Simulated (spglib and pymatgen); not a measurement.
**TbP: a form to analyse**

A powder of TbP is cubic.

Simulated powder pattern, Cu Kα1, λ = 1.54056 Å (kinematic, ideal powder, no thermal factors, no anomalous dispersion; the 18 strongest lines at most, above 1 %, up to 2θ = 90°):

```csv
2θ (°),I/Imax (%)
27.09,86
31.38,100
44.97,74
53.29,42
55.86,26
65.49,12
72.23,17
74.42,33
82.97,25
89.28,14
```

Question: What lattice and cell parameters give these lines?

Answer: With 1/d² = (h² + k² + l²)/a², the values of sin²θ stand in the ratios 3 : 4 : 8 : 11 : 12 : 16 : 19 : 20 : 24 : 27. Centring F, a = 5.697 Å, b = 5.697 Å, c = 5.697 Å, α = 90.00°, β = 90.00°, γ = 90.00°. Lines: 27.09° (111), 31.38° (200), 44.97° (220), 53.29° (311), 55.86° (222), 65.49° (400), 72.23° (331), 74.42° (420), 82.97° (422), 89.28° (511)+(333). The structure behind the pattern has space group Fm-3m (No. 225); the lines alone need not fix it.

Structure: Materials Project mp-645, relaxed with DFT. Worked out with spglib and pymatgen to 0.01 Å.
